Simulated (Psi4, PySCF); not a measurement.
Input for PySCF:
```python
from pyscf import gto, scf, dft

mol = gto.Mole()
mol.atom = '''
    N    -0.00000000   -0.00000000   -1.83510915
    C    -0.00000000   -0.00000000   -0.68909940
    C     0.00000000    0.00000000    0.68909940
    N     0.00000000    0.00000000    1.83510915
'''
mol.basis = 'cc-pvdz'
mol.verbose = 4
mol.build()

mf = dft.RKS(mol)
mf.xc = 'b3lyp'
mf.grids.atom_grid = (99, 590)
mf.grids.prune = None
mf.kernel()
```

Task: Give the equivalent Psi4 input.

Result: This is not unique; one that fits is 
```
memory 2 GB

molecule {
0 1
  N    -0.00000000   -0.00000000   -1.83510915
  C    -0.00000000   -0.00000000   -0.68909940
  C     0.00000000    0.00000000    0.68909940
  N     0.00000000    0.00000000    1.83510915
}

set basis cc-pvdz
set scf_type pk
set puream true
set d_convergence 1e-8
set dft_radial_points 99
set dft_spherical_points 590

energy('b3lyp')
print_variables()
```

Both were run: PySCF gave -185.667023 Eh and Psi4 -185.667023 Eh, 0.000 mEh apart.
